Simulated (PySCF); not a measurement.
Gas-phase reaction: ZnH₂ → Zn + H₂

Energies from PySCF, thermal terms from the rigid-rotor harmonic-oscillator model, ideal gas at 1 bar. † marks an energy on the PBE0/def2-TZVP geometry and frequencies; other levels use their own. CCSD(T) freezes the core. 6-31G* has spherical d functions here. All species are closed-shell singlets. B3LYP is the form with VWN-RPA correlation. Zn: all electrons, no relativistic terms. ZnH₂: computed as isolated molecules; such fragments, hydroxides, amides, oligomers or adducts are transient or little studied in the gas. CCSD(T) isn't extrapolated to the basis-set limit; its ΔH°(298 K) is -17.6 kJ in def2-SVP and -16.1 kJ in def2-TZVPP. The harmonic model lacks anharmonicity and excited electronic states, which grow with temperature; levels with a mode under 35 cm⁻¹ are left out.

ΔH° and ΔS° at 298 K: B3LYP/6-31G* 8 kJ, 88 J/K; B3LYP/def2-TZVP† -32 kJ, 90 J/K; BLYP/def2-TZVP† -42 kJ, 90 J/K; CCSD(T)/def2-TZVPP† -16 kJ, 90 J/K.

**Question.** With the heat capacities included, give log10 K (1 bar) at 500, 800, 1200, 1400, 2000 K from B3LYP/6-31G*, B3LYP/def2-TZVP†, BLYP/def2-TZVP†, CCSD(T)/def2-TZVPP†.

**Answer.** 
| T (K) | B3LYP/6-31G* | B3LYP/def2-TZVP† | BLYP/def2-TZVP† | CCSD(T)/def2-TZVPP† |
|---|---|---|---|---|
| 500 | 3.8 | 8.2 | 9.2 | 6.5 |
| 800 | 4.2 | 7.0 | 7.6 | 5.9 |
| 1200 | 4.4 | 6.3 | 6.8 | 5.6 |
| 1400 | 4.5 | 6.1 | 6.5 | 5.5 |
| 2000 | 4.5 | 5.8 | 6.0 | 5.3 |
